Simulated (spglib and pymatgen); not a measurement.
**Y₃Ga₈Ag₃ in Immm**

```cif
data_Ag6Ga16Y6
_chemical_formula_sum 'Y6 Ga16 Ag6'
_space_group_name_H-M_alt 'Immm'
_space_group_IT_number 71
_space_group_name_Hall '-I 2 2'
_cell_length_a 4.34887
_cell_length_b 9.61432
_cell_length_c 12.97841
_cell_angle_alpha 90.000
_cell_angle_beta 90.000
_cell_angle_gamma 90.000
loop_
_atom_site_label
_atom_site_type_symbol
_atom_site_symmetry_multiplicity
_atom_site_Wyckoff_symbol
_atom_site_fract_x
_atom_site_fract_y
_atom_site_fract_z
_atom_site_occupancy
Y1 Y 2 a 0.00000 0.00000 0.00000 1
Y2 Y 4 i 0.00000 0.00000 0.29979 1
Ga1 Ga 8 l 0.00000 0.36909 0.34123 1
Ga2 Ga 8 l 0.00000 0.28032 0.14235 1
Ag1 Ag 4 h 0.00000 0.19084 0.50000 1
Ag2 Ag 2 d 0.00000 0.50000 0.00000 1
```

Problem. Do the factor-group analysis of the Γ-point phonons.

Solution. Point group mmm, 14 atoms in the primitive cell, 42 modes. Γ = 6Ag + 3B1g + 3B2g + 6B3g + 2Au + 8B1u + 8B2u + 6B3u. Acoustic: B1u + B2u + B3u. IR active: 7B1u + 7B2u + 5B3u. Raman active: 6Ag + 3B1g + 3B2g + 6B3g. Silent: 2Au. (Labels as in phonopy's character tables, standard setting.)

Coordinates from mp-1104155 of the Materials Project (computed, not measured). (spglib and pymatgen; tolerance 0.01 Å.)
